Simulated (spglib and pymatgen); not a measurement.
# YB12 structure problem

Given:

```
YB12
1.0
    0.00000     3.74575     3.74575
    3.74575     0.00000     3.74575
    3.74575     3.74575     0.00000
Y B
1 12
Direct
  0.00000   0.00000   0.00000
  0.50000   0.16212   0.50000
  0.50000   0.83788   0.50000
  0.16212   0.50000   0.50000
  0.83788   0.50000   0.50000
  0.16212   0.50000   0.83788
  0.83788   0.50000   0.16212
  0.50000   0.16212   0.83788
  0.50000   0.83788   0.16212
  0.50000   0.50000   0.16212
  0.50000   0.50000   0.83788
  0.83788   0.16212   0.50000
  0.16212   0.83788   0.50000
```

**Question.** Determine the space group and list the independent atoms.

**Answer.** Cubic, point group m-3m, Pearson symbol cF52; the primitive cell holds 13 atoms. Sites, in one of the equivalent choices of origin:

Space group Fm-3m (No. 225); a = 7.4915 Å, b = 7.4915 Å, c = 7.4915 Å, α = 90.00°, β = 90.00°, γ = 90.00°

```tsv
atom	site	symmetry	x	y	z
Y	4a	m-3m	0.0000	0.0000	0.0000
B	48i	m.m2	0.1689	0.1689	0.5000
```

Structure: Materials Project mp-7817, relaxed with DFT. Analysis: spglib and pymatgen, 0.01 Å.
